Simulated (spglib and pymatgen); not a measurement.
Simulated powder pattern, Cu Kα1, λ = 1.54056 Å (kinematic, ideal powder, no thermal factors, no anomalous dispersion; the 14 strongest lines at most, above 1 %, up to 2θ = 90°):

```
2θ (°)  I/Imax (%)
------  ----------
22.00          4.9
31.52          100
39.11           61
40.40          6.2
44.86           11
45.32          3.9
51.07           25
61.01           25
61.94          4.1
66.15           23
70.87           10
74.33          5.7
84.06          6.5
87.91          9.3
```

Q: Pick the candidate that matches the pattern.
A) PrSbPd, P6₃mc (No. 186), a = b = 4.6022 Å, c = 8.0750 Å, α = β = 90.00°, γ = 120.00°
B) Li3PrSb2, P-3m1 (No. 164), a = b = 4.6089 Å, c = 7.3920 Å, α = β = 90.00°, γ = 120.00°
C) SmSbPd, P6₃/mmc (No. 194), a = b = 4.5971 Å, c = 7.8488 Å, α = β = 90.00°, γ = 120.00°

A: A, PrSbPd, P6₃mc (No. 186), a = b = 4.6022 Å, c = 8.0750 Å, α = β = 90.00°, γ = 120.00°

Other candidates: Li3PrSb2, DFT-relaxed, Materials Project mp-1018779; SmSbPd, DFT-relaxed, Materials Project mp-1019103.

Coordinates from mp-1024964 of the Materials Project (computed, not measured). Worked out with spglib and pymatgen to 0.01 Å.
